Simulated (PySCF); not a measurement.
Gas-phase reaction: 2 PH + NH2 ⇌ 2 PH2 + N

Method: PySCF energies (xtb for GFN2) plus ideal-gas RRHO corrections (1 bar). † marks an energy on the PBE0/def2-TZVP geometry and frequencies; other levels use their own. MP2 and CCSD(T) freeze the core. 6-31G* has spherical d functions here. Open shells (unrestricted): PH (multiplicity 3), NH2 (multiplicity 2), PH2 (multiplicity 2), N (multiplicity 4). GFN2 has no spin-polarisation term. PH2: computed as isolated molecules; such fragments, hydroxides, amides, oligomers or adducts are transient or little studied in the gas. MP2 isn't extrapolated to the basis-set limit; its ΔH°(298 K) is 66.3 kJ in def2-SVP and 76.3 kJ in def2-TZVPP. CCSD(T) isn't extrapolated to the basis-set limit; its ΔH°(298 K) is 59.5 kJ in def2-SVP and 69.0 kJ in def2-TZVPP. The harmonic model lacks anharmonicity and excited electronic states, which grow with temperature; levels with a mode under 35 cm⁻¹ are left out.

ΔH° and ΔS° at 298 K: BLYP/def2-TZVP† 100 kJ, -8 J/K; CCSD(T)/def2-TZVPP† 69 kJ, -8 J/K; GFN2-xTB 257 kJ, -8 J/K; HF/6-31G* -1 kJ, -8 J/K; MP2/def2-TZVPP† 76 kJ, -8 J/K; PBE/def2-TZVP† 105 kJ, -8 J/K.

Task: With the heat capacities included, give log10 K (1 bar) at 600, 800, 1000, 1200, 2000 K from BLYP/def2-TZVP†, CCSD(T)/def2-TZVPP†, GFN2-xTB, HF/6-31G*, MP2/def2-TZVPP†, PBE/def2-TZVP†.

Result: 
```csv
T (K),BLYP/def2-TZVP†,CCSD(T)/def2-TZVPP†,GFN2-xTB,HF/6-31G*,MP2/def2-TZVPP†,PBE/def2-TZVP†
600,-9.1,-6.4,-22.8,-0.3,-7.1,-9.6
800,-6.9,-4.9,-17.2,-0.3,-5.4,-7.3
1000,-5.6,-4.0,-13.8,-0.3,-4.4,-5.9
1200,-4.7,-3.4,-11.6,-0.3,-3.7,-5.0
2000,-2.9,-2.1,-7.0,-0.3,-2.2,-3.0
```
